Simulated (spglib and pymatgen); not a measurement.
## Re₃P₄ in C2/m

Space group C2/m (No. 12); a = 12.1929 Å, b = 3.0333 Å, c = 6.0427 Å, α = 90.00°, β = 113.86°, γ = 90.00°

| atom | site | symmetry | x | y | z |
|---|---|---|---|---|---|
| Re | 4i | m | 0.2640 | 0.0000 | 0.3187 |
| Re | 2a | 2/m | 0.0000 | 0.0000 | 0.0000 |
| P | 4i | m | 0.0859 | 0.0000 | 0.4362 |
| P | 4i | m | 0.3512 | 0.0000 | 0.0234 |

### Question
Generate every atomic position in the conventional cell.

### Answer
14 atoms, in fractional coordinates:

| atom | x | y | z |
|---|---|---|---|
| Re | 0.2360 | 0.5000 | 0.6813 |
| Re | 0.2640 | 0.0000 | 0.3187 |
| Re | 0.7360 | 0.0000 | 0.6813 |
| Re | 0.7640 | 0.5000 | 0.3187 |
| Re | 0.0000 | 0.0000 | 0.0000 |
| Re | 0.5000 | 0.5000 | 0.0000 |
| P | 0.0859 | 0.0000 | 0.4362 |
| P | 0.4141 | 0.5000 | 0.5638 |
| P | 0.5859 | 0.5000 | 0.4362 |
| P | 0.9141 | 0.0000 | 0.5638 |
| P | 0.1488 | 0.5000 | 0.9766 |
| P | 0.3512 | 0.0000 | 0.0234 |
| P | 0.6488 | 0.0000 | 0.9766 |
| P | 0.8512 | 0.5000 | 0.0234 |

Coordinates from mp-1474 of the Materials Project (computed, not measured). Worked out with spglib and pymatgen to 0.01 Å.
